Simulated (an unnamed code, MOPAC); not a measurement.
Species: SiF (charge +1, singlet). SMILES of the parent species: F[Si]

Atoms: Si1, F2. Bonds: Si1-F2.

Bond lengths (Å) and angles (degrees) optimised at PM7 with MOPAC; HF/6-31G* with the unnamed code; PBE/6-31G* with the unnamed code, each started from the B3LYP-D3(BJ)/def2-TZVP structure (unnamed code) of the last column. A row stands for all coordinates that are equal there. 6-31G* holds six Cartesian d functions.

```csv
coordinate,PM7,HF/6-31G*,PBE/6-31G*,B3LYP-D3(BJ)/def2-TZVP
Si1-F2,1.523,1.533,1.573,1.542
```

Mean signed difference of all 1 bond lengths from B3LYP-D3(BJ)/def2-TZVP: PM7 -0.019 Å, HF/6-31G* -0.009 Å, PBE/6-31G* 0.031 Å.
